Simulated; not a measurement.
# The valence band of MgH20Br4N4O4 as photoemission sees it, part 3 of 3

What would valence photoemission of MgH20Br4N4O4 look like, and what sets its shape?

DFT, PBEsol, plane-wave PAW, default files, scalar-relativistic (the session's first sound run).

So far. Step 2 (The base run): At this level the gap is 4.07 eV on the path. Step 3 (With LDA): At this level the gap is 3.83 eV on the path.

## 4. With r²SCAN

This step: DFT, r2SCAN, plane-wave PAW, default files, scalar-relativistic.

The run is repeated with r²SCAN on the same cell, to see how much the levels hang on the functional.

input.yaml reads:

```yaml
crystal:
  lattice:
    - [7.5406904308, 0.0, 0.0]
    - [0.9307476361, 7.5284661914, 0.0]
    - [0.4868958041, 3.6479456598, 7.9681512294]
  atoms:
    - { symbol: Br, position: [0.86895025, 0.15437288, 0.11521135] }
    - { symbol: Br, position: [0.64404456, 0.16133563, 0.68601022] }
    - { symbol: Br, position: [0.14354279, 0.90128707, 0.81982081] }
    - { symbol: Br, position: [0.40866833, 0.83637099, 0.31091536] }
    - { symbol: Mg, position: [0.84880602, 0.97020987, 0.93507903] }
    - { symbol: O, position: [0.6350505, 0.74203282, 0.64033041] }
    - { symbol: O, position: [0.73419805, 0.73879942, 0.10158393] }
    - { symbol: O, position: [0.34950553, 0.25421551, 0.34132321] }
    - { symbol: O, position: [0.22596507, 0.30456345, 0.887414] }
    - { symbol: "N", position: [0.02752231, 0.61206218, 0.55638531] }
    - { symbol: "N", position: [0.48234205, 0.55991273, 0.04452332] }
    - { symbol: "N", position: [0.97084484, 0.41733988, 0.37690684] }
    - { symbol: "N", position: [0.51564186, 0.46716153, 0.92971893] }
    - { symbol: H, position: [0.62925753, 0.87071541, 0.64416079] }
    - { symbol: H, position: [0.65625318, 0.77954651, 0.18058041] }
    - { symbol: H, position: [0.36742495, 0.1271011, 0.33102308] }
    - { symbol: H, position: [0.25509765, 0.1862917, 0.86715851] }
    - { symbol: H, position: [0.56519467, 0.76544249, 0.53858131] }
    - { symbol: H, position: [0.90609386, 0.51162373, 0.26749133] }
    - { symbol: H, position: [0.41469596, 0.23036275, 0.44283109] }
    - { symbol: H, position: [0.12861842, 0.2696025, 0.97160188] }
    - { symbol: H, position: [0.55408783, 0.57391797, 0.81124849] }
    - { symbol: H, position: [0.99671115, 0.50419454, 0.45665949] }
    - { symbol: H, position: [0.44075051, 0.45457081, 0.15767565] }
    - { symbol: H, position: [0.09234464, 0.52250507, 0.66655075] }
    - { symbol: H, position: [0.624403, 0.36061081, 0.97637906] }
    - { symbol: H, position: [0.88950969, 0.31135, 0.44504188] }
    - { symbol: H, position: [0.37551101, 0.66636637, 0.99684614] }
    - { symbol: H, position: [0.10665135, 0.72087038, 0.49090059] }
    - { symbol: H, position: [0.40457365, 0.40108886, 0.91698801] }
    - { symbol: H, position: [0.09104122, 0.35240265, 0.35191193] }
    - { symbol: H, position: [0.64535707, 0.66448852, 0.06942368] }
    - { symbol: H, position: [0.90874753, 0.67322188, 0.5857852] }
kpoints:
  mp_grid: { grid: [4, 4, 4] }
  band_path:
    path:
      - [[0.0, 0.0, 0.0], [0.0, 0.0, 0.5]]
      - [[0.5, 0.0, 0.0], [0.0, 0.0, 0.0], [0.0, 0.5, 0.0]]
      - [[0.5, 0.5, 0.5], [0.0, 0.0, 0.0], [0.5, 0.5, 0.0]]
      - [[0.0, 0.5, 0.5], [0.0, 0.0, 0.0], [0.5, 0.0, 0.5]]
    npoints: 8
scf:
  occupations: { method: fermi_dirac, width: 0.02 }
  n_extra_bands: 40
hamiltonian:
  xc: r2scan
  pseudopotentials: { kind: paw }
output:
  forces: true
  stress: true
  dos:
    projected:
      site_lists:
        Br: [0, 1, 2, 3]
        Mg: [4]
        O: [5, 6, 7, 8]
        "N": [9, 10, 11, 12]
        H: [13, 14, 15, 16, 17, 18, 19, 20, 21, 22, 23, 24, 25, 26, 27, 28, 29, 30, 31, 32]
    de: 0.05
    e_range: [-30, 12]
    nscf_kmesh: { grid: [6, 6, 6] }
  fatbands: true
```

Command:

```console
$ dft run input.yaml --threads 4 --pin off --max-ram 12288MiB --backend cpu --events-out ev --progress --plain --runs-dir out
```

Numbers of over 12 decimals in the logs are rounded to 6 here.

The program printed:

```text
[...]
Crystal: 33 atoms, lattice volume = 452.351 Å³
Basis set: ecut = 500 eV, 11481 PW (Γ), exchange–correlation on 240×240×288 points (64 copies of the dense FFT grid, shifted against one another)
Bands: 91, of which v1, the nominal top of the filled ones, is band 51 counted from 1 (50 counted from 0)
Symmetry: 1 space group operations
[...]
k-points: 36 of 64 (time reversal used)
[...]
SCF iter   1: F=—  HF=-17245.254771 eV  |F-HF|=—  |Δ(HF+E_count)|=         —  Δρ=4.77e-3  dr2=1.14e-1  dr2_τ=1.38e0  ethr=1.77e-3  ⟨swp⟩=6.1  Hψ=15852  notcnv=0  defer=922
[...]
SCF iter   8: F=-17244.767637 eV  HF=-17244.767637 eV  |F-HF|=2.62e-8  |Δ(HF+E_count)|=   6.16e-8  Δρ=2.21e-6  dr2=2.21e-8  dr2_τ=3.14e-9  ethr=9.80e-11  ⟨swp⟩=17.1  Hψ=24535  notcnv=0
SCF 1 converged in 8 iterations: F = -17244.767637 eV  dr2 = 2.21e-8
[...]
SCF converged after 8 iterations
Free energy (F): -17244.767637 eV
[...]
Internal energy: -17244.767637 eV  (E = F + TS)
E sigma→0 (E₀):  -17244.767637 eV
Fermi energy:    1.117161 eV
[...]
--- Forces (eV/Å), atoms counted from 1 ---
  atom   1  Br    -0.03289125    -0.05686635    -0.00826725
  atom   2  Br     0.01057438     0.03675074     0.13408235
  atom   3  Br    -0.09188796     0.00864922    -0.00127498
  atom   4  Br    -0.00892386    -0.02567527    -0.03137734
  atom   5  Mg    -0.06165271    -0.01462469     0.05982808
  atom   6  O     -0.21028449     0.43130492    -0.35829380
  atom   7  O     -0.48147702     0.13402208     0.08736326
  atom   8  O      0.25325716    -0.42555506     0.37456333
  atom   9  O     -0.35268203    -0.47333626     0.25884465
  atom  10  N      0.03725359     0.19617515     0.13607370
  atom  11  N     -0.28742909     0.00132138     0.10843442
  atom  12  N     -0.00525541    -0.07219893    -0.01532352
  atom  13  N      0.00842588    -0.21073895    -0.16519819
  atom  14  H     -0.06729845    -0.57341527    -0.05196917
  atom  15  H      0.24831347    -0.32149963    -0.34111221
  atom  16  H     -0.00769032     0.59120769     0.09422700
  atom  17  H     -0.05304916     0.53340483     0.09905440
  atom  18  H      0.32320542     0.16211890     0.45514869
  atom  19  H      0.18757296    -0.15233330     0.32320746
  atom  20  H     -0.32386973    -0.14006877    -0.45775059
  atom  21  H      0.45489756    -0.06793014    -0.42055990
  atom  22  H     -0.11898692    -0.13354944     0.32047702
  atom  23  H     -0.03469195    -0.12656308    -0.06863300
  atom  24  H      0.12692538     0.12719321    -0.36709309
  atom  25  H     -0.16112203     0.11913224    -0.29948816
  atom  26  H     -0.29720230     0.23123102    -0.14047852
  atom  27  H      0.26526837     0.17138003    -0.19564011
  atom  28  H      0.26733204    -0.26080102     0.12167699
  atom  29  H     -0.23473510    -0.19118451     0.19709155
  atom  30  H      0.32741208     0.19898140     0.03379120
  atom  31  H     -0.30319777     0.20043054     0.08509675
  atom  32  H      0.29399517     0.29795689     0.12065052
  atom  33  H      0.32998110    -0.19488857    -0.08712849
  max |Σ_I F_I| component: 8.70e-5 eV/Å
--- Stress (GPa, compression-positive) ---
       -1.364839       0.004367       0.055200
        0.004366      -1.675894      -0.088059
        0.055203      -0.088058      -1.556067
  P = ⅓ Tr σ = -1.5323 GPa (-15.323 kbar)
--- Band table (eV; the first three rows and the last of 36) ---
  k-point 0: bands = [... 47 lower, -1.6258, -1.3867, -1.2971, -1.2399, 3.3935, 5.4514, 5.7460, 6.0466, ... 36 higher]
  k-point 1: bands = [... 47 lower, -1.6284, -1.3940, -1.3059, -1.2441, 3.6761, 5.1325, 5.7908, 5.8570, ... 36 higher]
  k-point 2: bands = [... 47 lower, -1.6308, -1.4030, -1.3126, -1.2466, 4.3009, 4.4540, 5.7209, 5.8472, ... 36 higher]
  k-point 35: bands = [... 47 lower, -1.6842, -1.4534, -1.3114, -1.2467, 5.0373, 5.1495, 5.3255, 5.5967, ... 36 higher]
```

Run time: 9.6 min. Hardware: 4 threads of Arm Neoverse V1, shared host; peak memory 4.1 GiB; 38 min of CPU time.

Numbers from this step:

| Item | Value |
| --- | --- |
| free energy | -17244.7676 eV |
| Fermi energy | 1.117 eV |
| pressure | -1.532 GPa |
| gap on the k-mesh | 4.617 eV |
| share of occupied states in no projected shell | 0.0086 of the occupied states in the window |
| gap on the path | 4.617 eV |
| least direct gap on the path | 4.633 eV |

Electronic bands along the path, in eV, zero at the valence-band maximum; v1 is the highest filled band, c1 the lowest empty one:

| point | v4 | v3 | v2 | v1 | c1 | c2 |
| --- | --- | --- | --- | --- | --- | --- |
| Γ | -0.40 | -0.16 | -0.07 | -0.02 | 4.62 | 6.67 |
| halfway | -0.41 | -0.17 | -0.08 | -0.02 | 4.90 | 6.36 |
| X | -0.41 | -0.18 | -0.09 | -0.02 | 5.52 | 5.68 |
| jump to Y | -0.46 | -0.20 | -0.09 | 0.00 | 5.64 | 5.90 |
| halfway | -0.44 | -0.18 | -0.08 | -0.01 | 4.95 | 6.57 |
| Γ | -0.40 | -0.16 | -0.07 | -0.02 | 4.62 | 6.67 |
| halfway | -0.42 | -0.19 | -0.07 | -0.04 | 4.97 | 6.66 |
| Z | -0.43 | -0.21 | -0.07 | -0.05 | 5.59 | 6.16 |
| jump to R | -0.46 | -0.23 | -0.09 | -0.02 | 6.26 | 6.37 |
| halfway | -0.46 | -0.20 | -0.09 | -0.02 | 5.21 | 6.51 |
| Γ | -0.40 | -0.16 | -0.07 | -0.02 | 4.62 | 6.67 |
| halfway | -0.46 | -0.20 | -0.07 | -0.03 | 5.22 | 6.64 |
| T | -0.48 | -0.22 | -0.09 | -0.02 | 6.22 | 6.52 |
| jump to U | -0.42 | -0.25 | -0.07 | -0.05 | 5.63 | 6.02 |
| halfway | -0.42 | -0.20 | -0.07 | -0.03 | 4.95 | 6.66 |
| Γ | -0.40 | -0.16 | -0.07 | -0.02 | 4.62 | 6.67 |
| halfway | -0.44 | -0.18 | -0.09 | -0.01 | 5.20 | 6.26 |
| V | -0.45 | -0.19 | -0.08 | 0.00 | 5.92 | 6.11 |

Of the projections kept (Br p, Mg s, O p, N s, N p, H s, not projected), the largest for each band there; the rest of the weight can lie on other orbitals:

| point | v4 | v3 | v2 | v1 | c1 | c2 |
| --- | --- | --- | --- | --- | --- | --- |
| Γ | Br p 0.87 | Br p 0.88 | Br p 0.92 | Br p 0.94 | H s 0.42 | not projected 0.35 |
| X | Br p 0.93 | Br p 0.86 | Br p 0.91 | Br p 0.94 | H s 0.30 | H s 0.48 |
| Y | Br p 0.87 | Br p 0.89 | Br p 0.91 | Br p 0.94 | H s 0.29 | H s 0.50 |
| Γ | Br p 0.87 | Br p 0.88 | Br p 0.92 | Br p 0.94 | H s 0.42 | not projected 0.35 |
| Z | Br p 0.91 | Br p 0.90 | Br p 0.92 | Br p 0.94 | Mg s 0.29 | H s 0.43 |
| R | Br p 0.90 | Br p 0.88 | Br p 0.92 | Br p 0.94 | not projected 0.35 | not projected 0.51 |

Maxima picked by a test of local sharpness, so broad peaks and shoulders can be missing; peaks within 0.45 eV of a curve's cut are left out. Valence peaks, by row, the first 40 of 51 rows:

| photon energy (eV) | binding energy (eV) | height (% of the maximum within 13 eV) | main shell | its share (%) |
| --- | --- | --- | --- | --- |
| 21.2 | 8.551 | 19.56 | N 2p | 71.71 |
| 21.2 | 7.151 | 59.66 | O 2p | 44.87 |
| 21.2 | 6.401 | 23.31 | N 2p | 66.54 |
| 21.2 | 5.751 | 47.12 | N 2p | 62.26 |
| 21.2 | 3.951 | 24.37 | O 2p | 75.3 |
| 21.2 | 2.851 | 20.93 | O 2p | 69.45 |
| 21.2 | 1.901 | 54.72 | O 2p | 66.2 |
| 21.2 | 1.351 | 63.9 | Br 4p | 67.22 |
| 21.2 | 0.901 | 100 | Br 4p | 78.13 |
| 21.2 | 0.101 | 75.56 | Br 4p | 92.81 |
| 40.8 | 20.5 | 16.89 | O 2s | 59.25 |
| 40.8 | 17.85 | 5.534 | N 2s | 68.28 |
| 40.8 | 16.35 | 6.177 | N 2s | 67.86 |
| 40.8 | 15.15 | 7.794 | N 2s | 47.71 |
| 40.8 | 8.501 | 29.03 | N 2p | 77.13 |
| 40.8 | 7.201 | 100 | O 2p | 65.77 |
| 40.8 | 6.401 | 33.68 | N 2p | 74.47 |
| 40.8 | 5.751 | 68.52 | N 2p | 69.21 |
| 40.8 | 3.951 | 48.99 | O 2p | 83.97 |
| 40.8 | 2.851 | 36.69 | O 2p | 88.83 |
| 40.8 | 1.901 | 93.47 | O 2p | 86.88 |
| 40.8 | 1.351 | 50.24 | O 2p | 45.52 |
| 40.8 | 0.951 | 57.83 | N 2p | 46.96 |
| 40.8 | 0.101 | 26.79 | Br 4p | 61.72 |
| 1487 | 20.5 | 31.94 | O 2s | 89.58 |
| 1487 | 17.85 | 6.125 | N 2s | 84.35 |
| 1487 | 16.35 | 6.59 | N 2s | 86.97 |
| 1487 | 15.15 | 6.875 | N 2s | 73.96 |
| 1487 | 13.3 | 53.79 | Br 4s | 98.68 |
| 1487 | 12.55 | 28.24 | Br 4s | 98.6 |
| 1487 | 7.201 | 5.759 | O 2p | 52.56 |
| 1487 | 4.001 | 8.07 | O 2s | 48.33 |
| 1487 | 2.851 | 8.537 | Br 4p | 66.29 |
| 1487 | 2.101 | 23.23 | Br 4p | 79.94 |
| 1487 | 1.401 | 56.76 | Br 4p | 95.75 |
| 1487 | 0.901 | 100 | Br 4p | 97.39 |
| 1487 | 0.501 | 71.73 | Br 4p | 98.83 |
| 1487 | 0.101 | 88.19 | Br 4p | 99.11 |
| 8048 | 20.5 | 22.79 | O 2s | 89.79 |
| 8048 | 17.85 | 4.527 | N 2s | 73.42 |

Spectra as before, but with a recipe of its own (widths, and in some runs the light), which changes peak heights and what is resolved: Gaussian 0.2 eV, Lorentzian 0.1 eV plus 0.03 times the binding energy, unpolarised light, analyser at 60°, Fermi edge at 300 K; some photon energies differ too.

Side by side:

| quantity | this run | base run | difference |
| --- | --- | --- | --- |
| gap on the path (eV) | 4.6165 | 4.0654 | 0.551 |
| least direct gap on the path (eV) | 4.6334 | 4.0862 | 0.547 |
| gap on the k-mesh (eV) | 4.6165 | 4.0654 | 0.551 |

One result that differs is the gap on the k-mesh, 4.62 eV against 4.07 eV.

At this level the gap is 4.62 eV on the path.

## 5. Other settings

This step: DFT, PBEsol, plane-wave PAW, default files, scalar-relativistic; changed: scf.occupations.width = 0.2, kpoints.mp_grid.grid = [3, 3, 3], scf.mixing.algorithm = "anderson", scf.mixing.beta = 0.05.

Other settings are tried.

Edit input.yaml of step 4 so:

```diff
@@ -40,15 +40,9 @@
 kpoints:
-  mp_grid: { grid: [4, 4, 4] }
-  band_path:
-    path:
-      - [[0.0, 0.0, 0.0], [0.0, 0.0, 0.5]]
-      - [[0.5, 0.0, 0.0], [0.0, 0.0, 0.0], [0.0, 0.5, 0.0]]
-      - [[0.5, 0.5, 0.5], [0.0, 0.0, 0.0], [0.5, 0.5, 0.0]]
-      - [[0.0, 0.5, 0.5], [0.0, 0.0, 0.0], [0.5, 0.0, 0.5]]
-    npoints: 8
+  mp_grid: { grid: [3, 3, 3] }
 scf:
-  occupations: { method: fermi_dirac, width: 0.02 }
+  occupations: { method: fermi_dirac, width: 0.2 }
   n_extra_bands: 40
+  mixing: { algorithm: anderson, beta: 0.05 }
 hamiltonian:
-  xc: r2scan
+  xc: pbesol
   pseudopotentials: { kind: paw }
@@ -68,2 +62 @@
     nscf_kmesh: { grid: [6, 6, 6] }
-  fatbands: true
```

The program printed:

```text
[...]
Crystal: 33 atoms, lattice volume = 452.351 Å³
Basis set: ecut = 420 eV, 8853 PW (Γ), exchange–correlation on 108×108×120 points (8 copies of the dense FFT grid, shifted against one another)
Bands: 91, of which v1, the nominal top of the filled ones, is band 51 counted from 1 (50 counted from 0)
Symmetry: 1 space group operations
[...]
k-points: 14 of 27 (time reversal used)
[...]
SCF iter   1: F=—  HF=-16943.336014 eV  |F-HF|=—  |Δ(HF+E_count)|=         —  Δρ=4.94e-3  dr2=1.25e-1  ethr=1.77e-3  ⟨swp⟩=8.3  Hψ=6985  notcnv=0  defer=44
[...]
SCF iter  15: F=-16943.300049 eV  HF=-16943.300049 eV  |F-HF|=1.76e-7  |Δ(HF+E_count)|=   4.31e-8  Δρ=5.64e-6  dr2=9.89e-8  ethr=9.80e-11  ⟨swp⟩=4.9  Hψ=3483  notcnv=0
SCF 1 converged in 15 iterations: F = -16943.300049 eV  dr2 = 9.89e-8
[...]
SCF converged after 15 iterations
Stability not checked: this state was not tested for a lower state beside it, because the mixer in use, unlike msr1, does not test its closes by its own steps (another_mixer; see scf.mixing.algorithm and scf.lower_state_search)
Free energy (F): -16943.300049 eV
[...]
Internal energy: -16943.299912 eV  (E = F + TS)
E sigma→0 (E₀):  -16943.299980 eV
Entropy (-TS):   -0.000137 eV (-0.004 meV/atom)
Fermi energy:    1.468566 eV
[...]
--- Forces (eV/Å), atoms counted from 1 ---
  atom   1  Br    -0.02330555    -0.03649058    -0.11293767
  atom   2  Br     0.01143708    -0.06587018     0.05171655
  atom   3  Br    -0.02898105     0.05567397     0.05628622
  atom   4  Br     0.08075722     0.06807065     0.04362607
  atom   5  Mg    -0.03602086    -0.00069981     0.04442976
  atom   6  O      0.04803463    -0.07093299     0.09695428
  atom   7  O      0.11514021     0.05038108    -0.04573616
  atom   8  O     -0.05685330     0.08003380    -0.07211423
  atom   9  O      0.05209384     0.09566307    -0.06518359
  atom  10  N     -0.07266320    -0.15921102    -0.11170810
  atom  11  N      0.23884374    -0.25268093    -0.25624593
  atom  12  N      0.05081906     0.07884007     0.08279093
  atom  13  N     -0.06733221     0.33098711     0.24297680
  atom  14  H      0.00680594     0.06718301     0.00387867
  atom  15  H     -0.08045264     0.05020137     0.03311362
  atom  16  H     -0.00749222    -0.05740251     0.01772456
  atom  17  H     -0.01752199    -0.06222082    -0.01515750
  atom  18  H     -0.03118617     0.02538362    -0.06413127
  atom  19  H     -0.06290668     0.04786929    -0.12149365
  atom  20  H     -0.00913289    -0.01203164     0.01871434
  atom  21  H     -0.04240199    -0.04166546     0.00634295
  atom  22  H      0.07853004     0.07461244    -0.18071868
  atom  23  H      0.03302720     0.07768412     0.06826727
  atom  24  H     -0.06958016    -0.08881839     0.15089767
  atom  25  H      0.06764410    -0.05411873     0.14391954
  atom  26  H      0.13520878    -0.12243497     0.07094459
  atom  27  H     -0.07787858    -0.07250466     0.10289611
  atom  28  H     -0.12074859     0.09866453    -0.09654565
  atom  29  H      0.10798225     0.05727289    -0.07866199
  atom  30  H     -0.17575836    -0.10500543    -0.02198872
  atom  31  H      0.16625212    -0.09183499     0.00320395
  atom  32  H     -0.09350847    -0.03537162    -0.01689340
  atom  33  H     -0.11881062     0.07077886     0.02079606
  max |Σ_I F_I| component: 4.06e-5 eV/Å
--- Stress (GPa, compression-positive) ---
       -0.542280      -0.041941       0.038168
       -0.041940      -0.551693      -0.160957
        0.038169      -0.160956      -0.493310
  P = ⅓ Tr σ = -0.5291 GPa (-5.291 kbar)
--- Band table (eV; the first three rows and the last of 14) ---
  k-point 0: bands = [... 47 lower, -1.2867, -1.0941, -0.9993, -0.9408, 3.1455, 5.2032, 5.4892, 5.7457, ... 36 higher]
  k-point 1: bands = [... 47 lower, -1.2943, -1.1071, -1.0107, -0.9483, 3.6228, 4.6582, 5.4327, 5.5398, ... 36 higher]
  k-point 2: bands = [... 47 lower, -1.3128, -1.1322, -0.9944, -0.9688, 3.7040, 5.0256, 5.4024, 5.5790, ... 36 higher]
  k-point 13: bands = [... 47 lower, -1.3307, -1.1582, -1.0125, -0.9468, 4.2055, 4.9914, 5.2070, 5.3341, ... 36 higher]
```

Elapsed: 3.8 min, on 4 threads; peak memory 2.8 GiB; 15 min of CPU time.

Residual by cycle:

cycle, log10 residual and a bar from the least value:
```
        1       -0.9 ##############################
        2       -1.0 ##############################
        4       -1.9 #########################
        5       -2.6 ######################
        6       -2.9 ####################
        7       -3.7 ################
        9       -4.6 ############
       10       -5.0 ##########
       11       -5.7 ######
       12       -6.1 #####
       14       -6.9 #
       15       -7.0
```

The run finished with changed settings (scf.occupations.width = 0.2, kpoints.mp_grid.grid = [3, 3, 3], scf.mixing.algorithm = "anderson" and scf.mixing.beta = 0.05); it serves as a test.

The two runs compared:

| quantity | this run | sound run | difference |
| --- | --- | --- | --- |
| free energy (eV) | -16943.30 | -16943.30 | 1.7e-4 |
| energy at zero smearing (eV) | -16943.30 | -16943.30 | 2.4e-4 |
| Fermi energy (eV) | 1.4686 | 1.1439 | 0.325 |
| pressure (GPa) | -0.52909 | -0.52901 | -8.3e-5 |
| gap on the k-mesh (eV) | 4.0702 | 4.0654 | 0.00478 |

## 6. Outcome

- least gap on the mesh and the path: 4.07 eV
- strongest listed peak within 13 eV of the zero, at 1486.7 eV: 0.8 eV binding, mostly Br 4p
- strongest listed peak within 13 eV of the zero, at 21.2 eV: 0.8 eV binding, mostly Br 4p
- PBEsol (6 min on 4 threads): gap 4.07 eV, highest Al Kα peak within 13 eV at 0.8 eV (Br 4p)
- LDA (6 min on 4 threads): gap 3.83 eV, highest Al Kα peak within 13 eV at 0.8 eV (Br 4p)
- r²SCAN (9.6 min on 4 threads): gap 4.62 eV, highest Al Kα peak within 13 eV at 0.9 eV (Br 4p)

In words: MgH20Br4N4O4 is an insulator or semiconductor at the base level (gap 4.07 eV), and its valence spectrum changes with photon energy as the shells' cross sections do. At 21.2 eV the valence spectrum has its highest listed peaks within 10.8 eV at 0.8 eV (Br 4p), 3.8 eV (O 2p), 5.5 eV (N 2p) and 6.9 eV (mixed, O 2p leading). At 1486.7 eV the valence spectrum has its highest listed peaks within 13 eV at 0.2 eV (Br 4p), 0.8 eV (Br 4p) and 12.8 eV (Br 4s). The shell named is the one with most of the intensity, cross sections included, not always the one with most states there. In the main run, from 1486.7 eV towards hard X-rays the Br 4s share grows by 30 points, as its cross section falls more slowly with photon energy than those of the shells it gains on. With LDA, the gap on the path moves from 4.07 to 3.83 eV. With r²SCAN, the gap on the path moves from 4.07 to 4.62 eV. At 21.2 eV the area is led by Br 4p (38 %), at 9251.7 eV by Br 4s (54 %), a shell that the model's window at 21.2 eV leaves out. Kohn–Sham levels aren't quasiparticle energies, so peak positions are approximate. Each run has its own recipe for the spectra (widths, photon energies, in some runs the light), so peak heights and places can differ between runs for that reason too. The structure comes from a computed Materials Project entry, not from a measurement. Semilocal Kohn–Sham gaps are too small as a rule.

[Logs are printed without paths, hosts, clocks, repeated set-up lines and the standing remarks that a program may print on its own settings, such as how far it seeks lower states.]

[Hosts, paths, dates, database ids (printed as entryN), source tags and the programs' standing remarks are cut or masked in the printed files.]

[Maps of the electrostatic potential energy from the program leave out the sawtooth potential of an applied field or a dipole correction, so their vacuum need not be flat; work functions include it.]

[Peak lists hold at most the 14 tallest peaks of each spectrum; further lines can be left out.]
